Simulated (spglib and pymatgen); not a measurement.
Space group I4/mmm (No. 139); a = b = 3.9287 Å, c = 10.0751 Å, α = β = γ = 90.00°

```json
[
 {"atom": "Tb", "site": "2a", "symmetry": "4/mmm", "x": "0.0000", "y": "0.0000", "z": "0.0000"},
 {"atom": "Co", "site": "4d", "symmetry": "-4m2", "x": "0.0000", "y": "0.5000", "z": "0.2500"},
 {"atom": "Ge", "site": "4e", "symmetry": "4mm", "x": "0.0000", "y": "0.0000", "z": "0.3713"}
]
```

Problem. Which lines does a powder of this crystal give with Mo Kα radiation (λ = 0.71073 Å)?

Solution. Simulated powder pattern, Mo Kα, λ = 0.71073 Å (kinematic, ideal powder, no thermal factors, no anomalous dispersion; the 30 strongest lines at most, above 1 %, up to 2θ = 45°):

```json
[
 {"2θ (°)": "11.14", "d (Å)": "3.660", "I/Imax (%)": "9.2", "hkl": "(101)"},
 {"2θ (°)": "14.70", "d (Å)": "2.778", "I/Imax (%)": "28", "hkl": "(110)"},
 {"2θ (°)": "16.00", "d (Å)": "2.553", "I/Imax (%)": "100", "hkl": "(103)"},
 {"2θ (°)": "16.22", "d (Å)": "2.519", "I/Imax (%)": "5.8", "hkl": "(004)"},
 {"2θ (°)": "16.80", "d (Å)": "2.433", "I/Imax (%)": "91", "hkl": "(112)"},
 {"2θ (°)": "20.84", "d (Å)": "1.964", "I/Imax (%)": "62", "hkl": "(200)"},
 {"2θ (°)": "21.96", "d (Å)": "1.866", "I/Imax (%)": "7.1", "hkl": "(114)"},
 {"2θ (°)": "22.86", "d (Å)": "1.793", "I/Imax (%)": "33", "hkl": "(105)"},
 {"2θ (°)": "23.70", "d (Å)": "1.731", "I/Imax (%)": "2.9", "hkl": "(211)"},
 {"2θ (°)": "26.39", "d (Å)": "1.557", "I/Imax (%)": "50", "hkl": "(213)"},
 {"2θ (°)": "26.53", "d (Å)": "1.549", "I/Imax (%)": "5.6", "hkl": "(204)"},
 {"2θ (°)": "28.63", "d (Å)": "1.437", "I/Imax (%)": "23", "hkl": "(116)"},
 {"2θ (°)": "29.65", "d (Å)": "1.389", "I/Imax (%)": "21", "hkl": "(220)"},
 {"2θ (°)": "31.13", "d (Å)": "1.324", "I/Imax (%)": "26", "hkl": "(215)"},
 {"2θ (°)": "32.78", "d (Å)": "1.259", "I/Imax (%)": "7.6", "hkl": "(008)"},
 {"2θ (°)": "33.24", "d (Å)": "1.242", "I/Imax (%)": "6.2", "hkl": "(310)"},
 {"2θ (°)": "33.87", "d (Å)": "1.220", "I/Imax (%)": "11", "hkl": "(303)"},
 {"2θ (°)": "33.97", "d (Å)": "1.216", "I/Imax (%)": "2.5", "hkl": "(224)"},
 {"2θ (°)": "34.27", "d (Å)": "1.206", "I/Imax (%)": "21", "hkl": "(312)"},
 {"2θ (°)": "36.10", "d (Å)": "1.147", "I/Imax (%)": "4.7", "hkl": "(118)"},
 {"2θ (°)": "37.20", "d (Å)": "1.114", "I/Imax (%)": "2.1", "hkl": "(314)"},
 {"2θ (°)": "37.77", "d (Å)": "1.098", "I/Imax (%)": "6.8", "hkl": "(305)"},
 {"2θ (°)": "39.17", "d (Å)": "1.060", "I/Imax (%)": "16", "hkl": "(208)"},
 {"2θ (°)": "40.10", "d (Å)": "1.036", "I/Imax (%)": "13", "hkl": "(323)"},
 {"2θ (°)": "41.69", "d (Å)": "0.999", "I/Imax (%)": "13", "hkl": "(316)"},
 {"2θ (°)": "42.42", "d (Å)": "0.982", "I/Imax (%)": "6.2", "hkl": "(400)"},
 {"2θ (°)": "43.53", "d (Å)": "0.958", "I/Imax (%)": "8.3", "hkl": "(325)"},
 {"2θ (°)": "44.07", "d (Å)": "0.947", "I/Imax (%)": "3.5", "hkl": "(1 1 10)"},
 {"2θ (°)": "44.78", "d (Å)": "0.933", "I/Imax (%)": "10.0", "hkl": "(228)"}
]
```

Coordinates from mp-3709 of the Materials Project (computed, not measured). By spglib and pymatgen, symprec 0.01 Å.
